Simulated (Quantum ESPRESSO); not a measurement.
## Tl(BH)$_{6}$ (Fm-3) under strain

```yaml
crystal:
  lattice:
    - [0.00000, 5.33142, 5.33142]
    - [5.33142, 0.00000, 5.33142]
    - [5.33142, 5.33142, 0.00000]
  atoms:
    - { symbol: Tl, position: [0.75000, 0.75000, 0.75000] }
    - { symbol: Tl, position: [0.25000, 0.25000, 0.25000] }
    - { symbol: B, position: [0.21784, 0.94772, 0.78216] }
    - { symbol: B, position: [0.78216, 0.05228, 0.21784] }
    - { symbol: B, position: [0.94772, 0.21784, 0.05228] }
    - { symbol: B, position: [0.05228, 0.78216, 0.94772] }
    - { symbol: B, position: [0.78216, 0.21784, 0.94772] }
    - { symbol: B, position: [0.21784, 0.78216, 0.05228] }
    - { symbol: B, position: [0.05228, 0.94772, 0.21784] }
    - { symbol: B, position: [0.94772, 0.05228, 0.78216] }
    - { symbol: B, position: [0.94772, 0.78216, 0.21784] }
    - { symbol: B, position: [0.05228, 0.21784, 0.78216] }
    - { symbol: B, position: [0.21784, 0.05228, 0.94772] }
    - { symbol: B, position: [0.78216, 0.94772, 0.05228] }
    - { symbol: H, position: [0.90782, 0.37192, 0.09218] }
    - { symbol: H, position: [0.09218, 0.62808, 0.90782] }
    - { symbol: H, position: [0.37192, 0.90782, 0.62808] }
    - { symbol: H, position: [0.62808, 0.09218, 0.37192] }
    - { symbol: H, position: [0.09218, 0.90782, 0.37192] }
    - { symbol: H, position: [0.90782, 0.09218, 0.62808] }
    - { symbol: H, position: [0.62808, 0.37192, 0.90782] }
    - { symbol: H, position: [0.37192, 0.62808, 0.09218] }
    - { symbol: H, position: [0.37192, 0.09218, 0.90782] }
    - { symbol: H, position: [0.62808, 0.90782, 0.09218] }
    - { symbol: H, position: [0.90782, 0.62808, 0.37192] }
    - { symbol: H, position: [0.09218, 0.37192, 0.62808] }
```
The cell comes from the Materials Project (a computed structure). It is Tl(BH)6 in Fm-3; whether this form has been observed was not checked. Stability against distortions was not tested.

Isotropic strain: all lattice vectors are scaled together, so the volume changes by about three times as much; fractional positions kept.

Method: field gradients by PBE PAW (JTH datasets; density from pw.x of a modified build of Quantum ESPRESSO, gradients reconstructed from it by a script), 30 Ha, k-mesh 4×4×4 through Γ. Values are those of the named site's first atom. Cores are frozen. Against all-electron runs on small test molecules, this scheme's |Vzz| missed by +19 % on B, −3 to +1 % on H. Tl had no test against all-electron runs. Spin–orbit coupling is left out, a limit on Tl. The structure is static (0 K, no zero-point motion).

| lattice scale factor | Vzz H (a.u.) |
|---|---|
| 0.98 | 0.221 |
| 1 | 0.197 |
| 1.02 | 0.176 |
